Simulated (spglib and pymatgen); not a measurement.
```
Cs2NaTlCl6
1.0
    0.00000     5.44017     5.44017
    5.44017     0.00000     5.44017
    5.44017     5.44017     0.00000
Cs Na Tl Cl
2 1 1 6
Direct
  0.75000   0.75000   0.75000
  0.25000   0.25000   0.25000
  0.50000   0.50000   0.50000
  0.00000   0.00000   0.00000
  0.75829   0.24171   0.24171
  0.24171   0.75829   0.75829
  0.24171   0.75829   0.24171
  0.75829   0.24171   0.75829
  0.24171   0.24171   0.75829
  0.75829   0.75829   0.24171
```

**Question.** Give the reciprocal lattice vectors (with 2π) and the volume of the Brillouin zone.

**Answer.** rows in 1/Å:
```
-0.5775   0.5775   0.5775
 0.5775  -0.5775   0.5775
 0.5775   0.5775  -0.5775
```

Zone volume 0.7703 Å⁻³.

**Question.** Reduce the Γ-centred 8×8×8 Monkhorst–Pack mesh by symmetry and time reversal: how many points are left?

**Answer.** 29 of 512.

**Question.** Give a standard band path and its points in this reciprocal basis.

**Answer.** Several could match; the one computed here: the path of Hinuma et al. (seekpath, lattice type cF2): Γ–X, X–U, K–Γ, Γ–L, L–W, W–X.

```
point      k1      k2      k3
-----  ------  ------  ------
Γ      0.0000  0.0000  0.0000
X      0.5000  0.0000  0.5000
U      0.6250  0.2500  0.6250
K      0.3750  0.3750  0.7500
L      0.5000  0.5000  0.5000
W      0.5000  0.2500  0.7500
```

Structure: Materials Project mp-1112527, relaxed with DFT. By spglib and pymatgen, symprec 0.01 Å.
